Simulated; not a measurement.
Input (HF/6-31G*):

Input for the program:
```yaml
crystal:
  periodic: [false, false, false]
  atoms:
    - {symbol: C, position_ang: [-1.71985084, -0.03781009, 0.20570892]}
    - {symbol: C, position_ang: [-0.41828879, -0.00919588, 0.05003093]}
    - {symbol: Cl, position_ang: [0.55483277, -1.43738755, 0.04421700]}
    - {symbol: Cl, position_ang: [0.46595775, 1.45982913, -0.16631230]}
    - {symbol: H, position_ang: [-2.29052261, 0.87026925, 0.20373744]}
    - {symbol: H, position_ang: [-2.23407847, -0.96974041, 0.33744368]}
basis:
  gaussian:
    orbitals: 6-31G*
hamiltonian:
  xc: {name: HF}
phonons: {temperatures: {t_min: 298.15, t_max: 298.15, t_step: 100}}
```

Output:

```
Functional definition: HF
integrals: 0.02 GiB planned
779 factors; integrals over basis functions are off by at most 4.0e-4 eV
mean field: 0.18 GiB planned
mean field evaluation 1: about -27095.6143 eV, gradient 2.7e1 eV
mean field evaluation 2: about -27095.6921 eV, gradient 2.7e1 eV
mean field evaluation 4: about -27097.7519 eV, gradient 2.9e0 eV
mean field evaluation 8: about -27097.8065 eV, gradient 1.0e-1 eV
mean field -27097.80660257 eV, -995.8260250915 hartree, gradient 2.2e-5 eV, S^2 0.000000; 0 other end points of the search recorded, 0 dependent functions left out
the calculation of the forces begins
reference -27097.80660257 eV, -995.8260250915 hartree; 24, 24 occupied and 48, 48 virtual orbitals, 779 factors
these checks for a lower state are left out or cut short: stability, starts, cluster_reference, orbital_swaps, neighbouring_geometries, increment
integrals: 0.02 GiB planned
779 factors; integrals over basis functions are off by at most 4.1e-4 eV
mean field: 0.18 GiB planned
mean field evaluation 16: about -27097.8064 eV, gradient 6.2e-5 eV
mean field -27097.80640982 eV, -995.8260180080 hartree, gradient 3.9e-6 eV, S^2 0.000000; 0 other end points of the search recorded, 0 dependent functions left out
the calculation of the forces begins
reference -27097.80640982 eV, -995.8260180080 hartree; 24, 24 occupied and 48, 48 virtual orbitals, 779 factors
these checks for a lower state are left out or cut short: stability, starts, cluster_reference, orbital_swaps, neighbouring_geometries, increment
integrals: 0.02 GiB planned
779 factors; integrals over basis functions are off by at most 4.0e-4 eV
mean field: 0.18 GiB planned
mean field -27097.80640789 eV, -995.8260179370 hartree, gradient 4.0e-6 eV, S^2 0.000000; 0 other end points of the search recorded, 0 dependent functions left out
the calculation of the forces begins
reference -27097.80640789 eV, -995.8260179370 hartree; 24, 24 occupied and 48, 48 virtual orbitals, 779 factors
these checks for a lower state are left out or cut short: stability, starts, cluster_reference, orbital_swaps, neighbouring_geometries, increment
integrals: 0.02 GiB planned
779 factors; integrals over basis functions are off by at most 4.0e-4 eV
mean field: 0.18 GiB planned
mean field -27097.80645677 eV, -995.8260197332 hartree, gradient 6.4e-6 eV, S^2 0.000000; 0 other end points of the search recorded, 0 dependent functions left out
the calculation of the forces begins
reference -27097.80645677 eV, -995.8260197332 hartree; 24, 24 occupied and 48, 48 virtual orbitals, 779 factors
these checks for a lower state are left out or cut short: stability, starts, cluster_reference, orbital_swaps, neighbouring_geometries, increment
integrals: 0.02 GiB planned
779 factors; integrals over basis functions are off by at most 4.0e-4 eV
mean field: 0.18 GiB planned
mean field evaluation 32: about -27097.7158 eV, gradient 3.7e-1 eV
mean field -27097.80645817 eV, -995.8260197848 hartree, gradient 6.0e-6 eV, S^2 0.000000; 0 other end points of the search recorded, 0 dependent functions left out
the calculation of the forces begins
reference -27097.80645817 eV, -995.8260197848 hartree; 24, 24 occupied and 48, 48 virtual orbitals, 779 factors
these checks for a lower state are left out or cut short: stability, starts, cluster_reference, orbital_swaps, neighbouring_geometries, increment
integrals: 0.02 GiB planned
779 factors; integrals over basis functions are off by at most 4.0e-4 eV
mean field: 0.18 GiB planned
mean field -27097.80656508 eV, -995.8260237136 hartree, gradient 2.8e-6 eV, S^2 0.000000; 0 other end points of the search recorded, 0 dependent functions left out
the calculation of the forces begins
reference -27097.80656508 eV, -995.8260237136 hartree; 24, 24 occupied and 48, 48 virtual orbitals, 779 factors
these checks for a lower state are left out or cut short: stability, starts, cluster_reference, orbital_swaps, neighbouring_geometries, increment
integrals: 0.02 GiB planned
779 factors; integrals over basis functions are off by at most 4.0e-4 eV
mean field: 0.18 GiB planned
mean field -27097.80656367 eV, -995.8260236618 hartree, gradient 2.7e-6 eV, S^2 0.000000; 0 other end points of the search recorded, 0 dependent functions left out
the calculation of the forces begins
reference -27097.80656367 eV, -995.8260236618 hartree; 24, 24 occupied and 48, 48 virtual orbitals, 779 factors
these checks for a lower state are left out or cut short: stability, starts, cluster_reference, orbital_swaps, neighbouring_geometries, increment
integrals: 0.02 GiB planned
779 factors; integrals over basis functions are off by at most 4.0e-4 eV
mean field: 0.18 GiB planned
mean field -27097.80656914 eV, -995.8260238628 hartree, gradient 2.9e-6 eV, S^2 0.000000; 0 other end points of the search recorded, 0 dependent functions left out
the calculation of the forces begins
reference -27097.80656914 eV, -995.8260238628 hartree; 24, 24 occupied and 48, 48 virtual orbitals, 779 factors
these checks for a lower state are left out or cut short: stability, starts, cluster_reference, orbital_swaps, neighbouring_geometries, increment
integrals: 0.02 GiB planned
779 factors; integrals over basis functions are off by at most 4.0e-4 eV
mean field: 0.18 GiB planned
mean field -27097.80656828 eV, -995.8260238311 hartree, gradient 2.8e-6 eV, S^2 0.000000; 0 other end points of the search recorded, 0 dependent functions left out
the calculation of the forces begins
reference -27097.80656828 eV, -995.8260238311 hartree; 24, 24 occupied and 48, 48 virtual orbitals, 779 factors
these checks for a lower state are left out or cut short: stability, starts, cluster_reference, orbital_swaps, neighbouring_geometries, increment
integrals: 0.02 GiB planned
779 factors; integrals over basis functions are off by at most 4.0e-4 eV
mean field: 0.18 GiB planned
mean field evaluation 64: about -27097.7160 eV, gradient 3.7e-1 eV
mean field -27097.80655332 eV, -995.8260232817 hartree, gradient 2.8e-6 eV, S^2 0.000000; 0 other end points of the search recorded, 0 dependent functions left out
the calculation of the forces begins
reference -27097.80655332 eV, -995.8260232817 hartree; 24, 24 occupied and 48, 48 virtual orbitals, 779 factors
these checks for a lower state are left out or cut short: stability, starts, cluster_reference, orbital_swaps, neighbouring_geometries, increment
integrals: 0.02 GiB planned
779 factors; integrals over basis functions are off by at most 4.0e-4 eV
mean field: 0.18 GiB planned
mean field -27097.80655495 eV, -995.8260233413 hartree, gradient 2.8e-6 eV, S^2 0.000000; 0 other end points of the search recorded, 0 dependent functions left out
the calculation of the forces begins
reference -27097.80655495 eV, -995.8260233413 hartree; 24, 24 occupied and 48, 48 virtual orbitals, 779 factors
these checks for a lower state are left out or cut short: stability, starts, cluster_reference, orbital_swaps, neighbouring_geometries, increment
integrals: 0.02 GiB planned
779 factors; integrals over basis functions are off by at most 4.0e-4 eV
mean field: 0.18 GiB planned
mean field -27097.80655029 eV, -995.8260231703 hartree, gradient 1.7e-6 eV, S^2 0.000000; 0 other end points of the search recorded, 0 dependent functions left out
the calculation of the forces begins
reference -27097.80655029 eV, -995.8260231703 hartree; 24, 24 occupied and 48, 48 virtual orbitals, 779 factors
these checks for a lower state are left out or cut short: stability, starts, cluster_reference, orbital_swaps, neighbouring_geometries, increment
integrals: 0.02 GiB planned
779 factors; integrals over basis functions are off by at most 4.0e-4 eV
mean field: 0.18 GiB planned
mean field -27097.80655111 eV, -995.8260232003 hartree, gradient 1.6e-6 eV, S^2 0.000000; 0 other end points of the search recorded, 0 dependent functions left out
the calculation of the forces begins
reference -27097.80655111 eV, -995.8260232003 hartree; 24, 24 occupied and 48, 48 virtual orbitals, 779 factors
Total energy: -27097.80660257 eV, -995.8260250915 hartree
Atom 0 at    -1.719851    -0.037810     0.205709 Å, force     0.000530     0.000012    -0.000063 eV/Å
Atom 1 at    -0.418289    -0.009196     0.050031 Å, force    -0.000418    -0.000009     0.000050 eV/Å
Atom 2 at     0.554833    -1.437388     0.044217 Å, force     0.000255    -0.000212    -0.000014 eV/Å
Atom 3 at     0.465958     1.459829    -0.166312 Å, force     0.000241     0.000223    -0.000046 eV/Å
Atom 4 at    -2.290523     0.870269     0.203737 Å, force    -0.000310     0.000199     0.000021 eV/Å
Atom 5 at    -2.234078    -0.969740     0.337444 Å, force    -0.000298    -0.000213     0.000051 eV/Å
Dipole moment:    -0.375351    -0.008252     0.044895 e Å
Vibrations: 322.50 409.50 521.03 651.94 779.63 877.52 1068.66 1223.75 1546.96 1848.08 3370.19 3463.71 cm⁻¹, zero-point energy 0.997048 eV
```

The blocks after the first are displaced geometries, from whose forces the wavenumbers follow.
